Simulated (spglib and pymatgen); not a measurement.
Space group P4/mmm (No. 123); a = 3.996 Å, b = 3.996 Å, c = 7.160 Å, α = 90.00°, β = 90.00°, γ = 90.00°

```json
[
 {"atom": "Sn", "site": "1a", "symmetry": "4/mmm", "x": "0.0000", "y": "0.0000", "z": "0.0000"},
 {"atom": "P", "site": "1d", "symmetry": "4/mmm", "x": "0.5000", "y": "0.5000", "z": "0.5000"},
 {"atom": "Pt", "site": "1c", "symmetry": "4/mmm", "x": "0.5000", "y": "0.5000", "z": "0.0000"},
 {"atom": "Pt", "site": "4i", "symmetry": "2mm.", "x": "0.0000", "y": "0.5000", "z": "0.2997"}
]
```

Task: Describe the stacking of atomic layers parallel to (110) and the surface mesh of an ideal cut.

Result: Surface mesh 5.651 Å × 7.160 Å, angle 90.0°, area 40.46 Å². The stacking repeats (up to a lateral shift) every 2.826 Å. Layers (atoms within 0.1 Å grouped), per mesh:

| layer | height (Å) | atoms | gap to next (Å) |
|---|---|---|---|
| 1 | 0.00 | Pt4 | 1.41 |
| 2 | 1.41 | P Pt Sn | 1.41 |

The structure is the DFT-relaxed one (GGA, GGA+U or r2SCAN) of Materials Project entry mp-1078155. By spglib and pymatgen, symprec 0.01 Å.
